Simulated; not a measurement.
C4H8O2, charge +1, doublet, geometry from GFN2-xTB (a state made from the parent by changing its charge; the spin is typed, not shown lowest); the program with CAM-B3LYP/6-31G*.

The input:
Input for the program:
```yaml
crystal:
  periodic: [false, false, false]
  atoms:
    - {symbol: C, position_ang: [2.00294028, -0.41021361, 0.16021527]}
    - {symbol: C, position_ang: [1.32017364, 0.86190136, -0.23020413]}
    - {symbol: O, position_ang: [-0.05087630, 0.69086457, -0.60976927]}
    - {symbol: C, position_ang: [-0.78972889, -0.14808163, 0.06661509]}
    - {symbol: C, position_ang: [-2.24935043, -0.06307786, -0.26890317]}
    - {symbol: O, position_ang: [-0.37360402, -0.93543874, 0.89428911]}
    - {symbol: H, position_ang: [1.30280795, -0.91414979, 0.90202511]}
    - {symbol: H, position_ang: [2.09229054, -1.13156382, -0.65348369]}
    - {symbol: H, position_ang: [2.95175194, -0.24230305, 0.66487282]}
    - {symbol: H, position_ang: [1.36509661, 1.61938280, 0.56399631]}
    - {symbol: H, position_ang: [1.78547838, 1.30016501, -1.12863804]}
    - {symbol: H, position_ang: [-2.76622045, 0.44666214, 0.54677593]}
    - {symbol: H, position_ang: [-2.66678935, -1.06607459, -0.34734458]}
    - {symbol: H, position_ang: [-2.37278055, 0.50130511, -1.19070072]}
basis:
  gaussian:
    orbitals: 6-31G*
hamiltonian:
  xc: cam_b3lyp
total_charge: 1
magnetization: {spin_polarized: true, initial_magnetization: 1}
```

Task: Predict the main parts of the log of this run.

Result: 
```
Functional definition: CAM-B3LYP
1086 factors; integrals over basis functions are off by at most 9.1e-4 eV
352 factors; integrals over basis functions are off by at most 4.8e-6 eV
mean field evaluation 1: about -8349.9591 eV, gradient 4.7e1 eV
mean field evaluation 2: about -8348.9540 eV, gradient 5.3e1 eV
mean field evaluation 4: about -8358.7668 eV, gradient 4.6e0 eV
mean field evaluation 8: about -8359.2105 eV, gradient 1.1e0 eV
mean field evaluation 16: about -8359.2416 eV, gradient 1.4e-2 eV
mean field -8359.24157952 eV, -307.1964619498 hartree, gradient 2.9e-5 eV, S^2 0.756117; 0 other end points of the search recorded, 0 dependent functions left out
reference -8359.24167627 eV, -307.1964655054 hartree; 24, 23 occupied and 82, 83 virtual orbitals, 1086 factors
Total energy: -8359.24167627 eV, -307.1964655054 hartree
```
